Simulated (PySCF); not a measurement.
Gas-phase reaction: SbH₃ + N ⇌ Sb + NH₃

Energies from PySCF (xtb for GFN2), thermal terms from the rigid-rotor harmonic-oscillator model, ideal gas at 1 bar. † marks an energy on the PBE0/def2-TZVP geometry and frequencies; other levels use their own. CCSD(T) freezes the core. Open shells (unrestricted): N (multiplicity 4), Sb (multiplicity 4); the rest are closed-shell singlets. GFN2 has no spin-polarisation term. B3LYP is the form with VWN-RPA correlation. Sb: scalar-relativistic def2 core potential, no spin-orbit coupling. CCSD(T) isn't extrapolated to the basis-set limit.

```tsv
level	ΔH°(298 K), kJ
B3LYP/def2-TZVP†	-373
BLYP/def2-TZVP†	(withheld)
CCSD(T)/def2-SVP†	(withheld)
CCSD(T)/def2-TZVPP†	-363
GFN2-xTB	-680
HF/def2-TZVP†	(withheld)
PBE/def2-SVP	-393
PBE/def2-TZVP†	-401
PBE0/def2-SVP†	-381
r2SCAN/def2-TZVP†	(withheld)
LDA/def2-TZVP†	-415
```

Fill in the missing entries.


- BLYP/def2-TZVP†, ΔH°(298 K), kJ: -378
- CCSD(T)/def2-SVP†, ΔH°(298 K), kJ: -361
- HF/def2-TZVP†, ΔH°(298 K), kJ: -257
- r2SCAN/def2-TZVP†, ΔH°(298 K), kJ: -369
